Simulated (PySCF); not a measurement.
Constitutional and geometric isomers with formula CH5BSi. All species are isolated molecules in the gas phase. One relaxed conformer stands for each flexible species; it need not be the lowest. Strings in code marks are SMILES.

Method: PBE-D3(BJ)/def2-TZVP // B3LYP-D3(BJ)/def2-TZVP in PySCF. All candidates: neutral, multiplicity 1. 

HOMO–LUMO gap: 2.79 eV
LUMO: -2.90 eV
HOMO: -5.68 eV

Q: Identify which member has these values.
A) `B[SiH]=C`
B) `C=B[SiH3]`
C) `[H]/B=C\[SiH3]`
D) `BC=[SiH2]`

A: B, `C=B[SiH3]`. The others give `[H]/B=C\[SiH3]`: 3.56 eV, -2.40 eV, -5.96 eV; `B[SiH]=C`: 2.22 eV, -3.83 eV, -6.05 eV; `BC=[SiH2]`: 3.33 eV, -3.21 eV, -6.53 eV
